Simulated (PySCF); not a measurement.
Gas-phase reaction: 3 AlCH3 + 3 C3H4 (propyne) = 3 AlH3 + 2 C6H6

Method: PySCF energies (xtb for GFN2) plus ideal-gas RRHO corrections (1 bar). † marks an energy on the PBE0/def2-TZVP geometry and frequencies; other levels use their own. All species are closed-shell singlets. AlCH3, AlH3: computed as isolated molecules; such fragments, hydroxides, amides, oligomers or adducts are transient or little studied in the gas.

PBE/def2-SVP gives ΔH°(298 K) = -633 kJ.

Q: What do PBE/def2-TZVP†, ωB97X-V/def2-TZVP†, GFN2-xTB give?

A: PBE/def2-TZVP†: -564 kJ; ωB97X-V/def2-TZVP†: -614 kJ; GFN2-xTB: -1222 kJ. For scale, ΔH°(298 K) is -633 kJ at this level, -554 kJ at ωB97M-V/def2-TZVP†, and runs from -1222 to -491 kJ over the 18 levels computed († marks an energy on the PBE0/def2-TZVP geometry).
